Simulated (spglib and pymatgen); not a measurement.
K4ZnP2 in R-3m

Space group R-3m, hexagonal axes (No. 166); a = b = 5.636 Å, c = 26.089 Å, α = β = 90.00°, γ = 120.00°

| atom | site | symmetry | x | y | z |
|---|---|---|---|---|---|
| K | 6c | 3m | 0.0000 | 0.0000 | 0.2086 |
| K | 6c | 3m | 0.0000 | 0.0000 | 0.3853 |
| Zn | 3a | -3m | 0.0000 | 0.0000 | 0.0000 |
| P | 6c | 3m | 0.0000 | 0.0000 | 0.0842 |

**Question.** Describe the stacking of atomic layers parallel to (012) and the surface mesh of an ideal cut.

**Answer.** Surface mesh 5.636 Å × 9.285 Å, angle 90.0°, area 52.33 Å². The stacking repeats (up to a lateral shift) every 4.572 Å. Layers (atoms within 0.1 Å grouped), per mesh:

| layer | height (Å) | atoms | gap to next (Å) |
|---|---|---|---|
| 1 | 0.00 | K | 0.76 |
| 2 | 0.76 | K | 0.86 |
| 3 | 1.62 | K | 0.28 |
| 4 | 1.89 | P | 0.77 |
| 5 | 2.66 | Zn | 0.77 |
| 6 | 3.43 | P | 0.28 |
| 7 | 3.71 | K | 0.86 |

Coordinates from mp-11719 of the Materials Project (computed, not measured). By spglib and pymatgen, symprec 0.01 Å.
